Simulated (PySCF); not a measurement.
C₂H₇F₃Si₂ (SMILES F[Si](F)(F)CC[SiH3]), singlet, geometry from GFN2-xTB, atoms displaced at random by about 0.03 Å a coordinate; TPSS/STO-3G, gradient (PySCF).

The PySCF input:
```python
from pyscf import gto, scf, dft

mol = gto.Mole()
mol.atom = '''
    Si    3.261800   -0.452640    0.242089
    C     1.322834   -0.666214    0.181169
    C     0.492891    0.580337   -0.135103
    Si   -1.284587    0.298919   -0.136644
    F    -2.177397    1.561038   -0.478756
    F    -1.790497   -0.798339   -1.235505
    F    -1.932010   -0.226225    1.259548
    H     3.887319   -1.685449    0.576366
    H     3.530492    0.629296    1.245508
    H     3.640913    0.009945   -1.122738
    H     1.029383   -1.089377    1.220725
    H     1.037150   -1.500231   -0.455267
    H     0.818135    1.337198    0.635533
    H     0.920477    0.922345   -1.145609
'''
mol.basis = 'sto-3g'
mol.charge = 0
mol.spin = 0
mol.verbose = 3
mol.build()

mf = dft.RKS(mol)
mf.xc = 'tpss'
mf.conv_tol = 1e-11
mf.kernel()
g = mf.nuc_grad_method()
grad = g.kernel()
```

### Question
Write the output that PySCF gives for this input, abridged.

### Answer

```
converged SCF energy = -947.097420610194
--------------- RKS gradients ---------------
         x                y                z
0 Si     0.0313714219    -0.0384442620     0.0147345359
1 C    -0.0202847275     0.0410287341    -0.0600171027
2 C    -0.0699118537    -0.0331571555     0.0145625394
3 Si     0.0319824505     0.0319907239     0.0013417858
4 F     0.0201286683    -0.0443482606     0.0108629299
5 F    -0.0047416789     0.0099245569     0.0080658760
6 F    -0.0030031321     0.0063561491    -0.0165185961
7 H    -0.0071163811     0.0092628315    -0.0035384069
8 H    -0.0005577816     0.0194148530     0.0160210527
9 H    -0.0016856645     0.0068033864    -0.0200625926
10 H    -0.0067911087    -0.0175538923     0.0249987965
11 H    -0.0009973379     0.0085349484     0.0184822414
12 H     0.0107883798     0.0023770327     0.0150378835
13 H     0.0209295099    -0.0020407052    -0.0237105142
----------------------------------------------
```
